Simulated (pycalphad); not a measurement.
Computed with pycalphad from the COST 507 light-alloy database (1999), at 1 atm. These are 1990s assessments: newer ones move some temperatures and phases. Amounts are mole fractions of atoms.

### Question
Give the equilibrium state of Al-2.12Cu-0.5Li (at.%) at 252 °C.

### Answer
fcc, fraction 0.937, with 0.10 Cu, 0.14 Li at.%; ALCULI_TB, fraction 0.046, with 32.0 Cu, 8.0 Li at.%; ALCU_THETA, fraction 0.017, with 33.2 Cu, no Li at.%.

### Question
Give the equilibrium state of Al-2.12Cu-0.5Li (at.%) at 627 °C.

### Answer
fcc, fraction 0.688, with 0.54 Cu, 0.45 Li at.%; liquid, fraction 0.312, with 5.6 Cu, 0.60 Li at.%.

Database names, with the compositions (at.%) that they take in these runs: ALCU_THETA: Al 67 Cu 32; ALCULI_TB: Al 60 Cu 32 Li 8. An entry "none" or "no" means that the model of the phase leaves that element out.
